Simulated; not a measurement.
# Gaps of armchair germanene nanoribbons against width

Does the gap fall smoothly with the number N of dimer lines, or in families?

**Method.** Plane waves with PAW datasets, Fermi-Dirac smearing of 0.05 eV, hydrogen on the edges, 7 Å of vacuum, atoms and period relaxed under PBE; other functionals at the PBE geometry, HSE06 on a thin mesh without a band path.

What came out:

```
 N  family  period (Å)  gap PBE (eV)  r2SCAN  HSE06
 3      3p        7.03          0.79    0.85   1.04
 4    3p+1        7.00          0.86    0.93      -
 5    3p+2        7.00          0.05    0.05      -
 6      3p        7.01          0.46       -      -
 7    3p+1        7.00          0.52       -      -
 8    3p+2        7.01          0.03       -      -
 9      3p        7.00          0.32       -      -
10    3p+1        7.00          0.37       -      -
```

**Reading.** The PBE gap runs from 0.03 eV (N = 8) to 0.86 eV (N = 4). In the family 3p it goes from 0.79 eV at N = 3 to 0.32 eV at N = 9. In the family 3p+1 it goes from 0.86 eV at N = 4 to 0.37 eV at N = 10. In the family 3p+2 it goes from 0.05 eV at N = 5 to 0.03 eV at N = 8. In 2 of 2 complete triples the order is 3p+1 > 3p > 3p+2. Quantised wavevectors across a π band with equal hoppings give the three families but leave 3p+2 without a gap; the shortened bonds at the edges are the usual account of its finite gap and of this order.

What the numbers leave out: These are Kohn-Sham gaps of free ribbons; quasiparticle gaps are larger as a rule. No spin and no spin-orbit coupling. Runs on some systems are kept out of this data set and are not in the table, so it may lack members of the series.

Measured cost of this study's runs, whether or not they are used above, on shared hosts:

| run | level | formula | atoms | k-mesh | cutoff | hardware | runs | wall time |
| --- | --- | --- | --- | --- | --- | --- | --- | --- |
| cell relaxation | PBE | Ge3H2 | 10 | 1×1×12 | 420 eV | 8 threads of Arm Neoverse V2 | 1 | 14 s |
| SCF, transmission, bands and DOS | PBE | Ge3H2 | 10 | 1×1×12 | 420 eV | 8 threads of Arm Neoverse V2 | 1 | 2.2 min |
| SCF and bands | r2SCAN | Ge3H2 | 10 | 1×1×9 | 500 eV | 8 threads of Arm Neoverse V2 | 1 | 15 s |
| SCF | HSE06 | Ge3H2 | 10 | 1×1×5 | 420 eV | 8 threads of Arm Neoverse V2 | 1 | 26 s |
| cell relaxation | PBE | Ge2H | 12 | 1×1×12 | 420 eV | 8 threads of AMD EPYC 9R45 (Zen 5) | 1 | 9.2 s |
| SCF, transmission, bands and DOS | PBE | Ge2H | 12 | 1×1×12 | 420 eV | 8 threads of AMD EPYC 9R45 (Zen 5) | 1 | 1.7 min |
| SCF and bands | r2SCAN | Ge2H | 12 | 1×1×9 | 500 eV | 8 threads of AMD EPYC 9R45 (Zen 5) | 1 | 7.9 s |
| cell relaxation | PBE | Ge5H2 | 14 | 1×1×12 | 420 eV | 8 threads of Arm Neoverse V1 | 1 | 38 s |
| SCF, transmission, bands and DOS | PBE | Ge5H2 | 14 | 1×1×12 | 420 eV | 8 threads of Arm Neoverse V1 | 1 | 9.9 min |
| SCF and bands | r2SCAN | Ge5H2 | 14 | 1×1×9 | 500 eV | 8 threads of Arm Neoverse V1 | 1 | 45 s |
| cell relaxation | PBE | various | 16 to 24 | 1×1×12 | 420 eV | 4 threads of Arm Neoverse V1 | 4 | 84 s to 3.6 min each |
| SCF, bands and DOS | PBE | various | 16 to 24 | 1×1×12 | 420 eV | 4 threads of Arm Neoverse V1 | 4 | 1.7 to 5.2 min each |
| cell relaxation | PBE | Ge9H2 | 22 | 1×1×12 | 420 eV | 4 threads of Intel Xeon 6975P-C (Granite Rapids) | 1 | 1.7 min |
| SCF, bands and DOS | PBE | Ge9H2 | 22 | 1×1×12 | 420 eV | 4 threads of Intel Xeon 6975P-C (Granite Rapids) | 1 | 98 s |

[Logs are printed without paths, hosts, clocks, repeated set-up lines and the standing remarks that a program may print on its own settings, such as how far it seeks lower states.]
